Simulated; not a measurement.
Input and output of a self-consistent single point for LiH (I4mm, 2 atoms in the cell) (unnamed code).

Method of the run: PBE (plane waves, PAW; the unnamed code).

The change in words: 1 x 1 x 1 supercell, one H atom moved by 0.02 angstrom along z. Reference geometry:
```yaml
crystal:
  lattice:
    - [0.00000, 2.05020, 2.05020]
    - [2.05020, 0.00000, 2.05020]
    - [2.05020, 2.05020, 0.00000]
  atoms:
    - { symbol: Li, position: [0.00000, 0.00000, 0.00000] }
    - { symbol: H, position: [0.50000, 0.50000, 0.50000] }
```

Reference input (self-consistent single point, DFT, PBE, plane waves, default PAW files): basis.ecutwfc = 420 eV; kpoints.mp_grid.grid = 10 10 10; hamiltonian.xc = pbe; hamiltonian.pseudopotentials = {kind: paw} (the program's default PAW files); scf.occupations.method = fermi_dirac; scf.occupations.width = 0.05 eV. This run's input differs from it in these lines:

Input for the unnamed code:
```diff
@@ -8,3 +8,3 @@
     - { symbol: Li, position: [0.000000, 0.000000, 0.000000] }
-    - { symbol: H, position: [0.500000, 0.500000, 0.500000] }
+    - { symbol: H, position: [0.504878, 0.504878, 0.495122] }
 basis:
```

The program printed (abridged):

```
SCF iter   1: F=—  HF=-221.383104 eV  |F-HF|=—  |Δ(HF+E_count)|=         —  Δρ=9.06e-4  dr2=7.19e-5  ethr=1.77e-3  ⟨swp⟩=4.9  Hψ=4884  notcnv=0
all-band conjugate gradients solve this SCF's bands
preconditioner: auto → none
SCF iter   2: F=—  HF=-221.383120 eV  |F-HF|=—  |Δ(HF+E_count)|=   1.65e-5  Δρ=3.83e-4  dr2=1.13e-5  ethr=1.80e-6  ⟨swp⟩=1.9  Hψ=1516  notcnv=0
   [... lines left out ...]
SCF iter   4: F=-221.383134 eV  HF=-221.383134 eV  |F-HF|=5.29e-9  |Δ(HF+E_count)|=   7.15e-7  Δρ=9.10e-6  dr2=9.96e-9  ethr=9.27e-9  ⟨swp⟩=2.0  Hψ=714  notcnv=0
iter 5 did not close the SCF: its close was put off for the readings that it lacked (scf_convergence_deferred on its scf_iter line)
SCF iter   5: F=-221.383134 eV  HF=-221.383134 eV  |F-HF|=4.99e-11  |Δ(HF+E_count)|=   2.80e-9  Δρ=1.13e-6  dr2=1.03e-10  ethr=2.49e-10  ⟨swp⟩=1.8  Hψ=752  notcnv=0
SCF iter   6: F=-221.383134 eV  HF=-221.383134 eV  |F-HF|=2.27e-13  |Δ(HF+E_count)|=  9.22e-11  Δρ=1.06e-7  dr2=1.87e-12  ethr=2.58e-12  ⟨swp⟩=1.0  Hψ=1634  notcnv=0
SCF 1 converged in 6 iterations: F = -221.383134 eV  dr2 = 1.87e-12
Free energy (F): -221.383134 eV
Internal energy: -221.383134 eV  (E = F + TS)
E sigma→0 (E₀):  -221.383134 eV
Fermi energy:    1.920885 eV
--- Forces (eV/Å), atoms counted from 1 ---
  atom   1  Li    -0.00000000     0.00000000     0.01722869
  atom   2  H      0.00000000     0.00000000    -0.01722860
--- Stress (GPa, compression-positive) ---
       -2.243907       0.000000      -0.000000
        0.000000      -2.243907      -0.000000
       -0.000000       0.000000      -2.215320
  P = ⅓ Tr σ = -2.2344 GPa (-22.344 kbar)
  The stress holds the Pulay correction. Without it, at fixed plane waves, as pw.x and ABINIT print it: P = -2.3349 GPa
```

The run converged in 6 iterations. Against the reference run the free energy is nearly the same (within 1 meV/atom), the pressure moves little (-2.24 to -2.23 GPa), the largest force goes from 0.000 to 0.017 eV/Å and the gap on the mesh stays at 3.032 eV.

The starting cell has typed, rounded lattice constants, without a prior relaxation at this level. Its lattice was rescaled by up to half a per cent. For this run, on top of that: 1 x 1 x 1 supercell, one H atom moved by 0.02 angstrom along z. The unnamed code's pressure includes its estimate of the finite-basis (Pulay) stress.
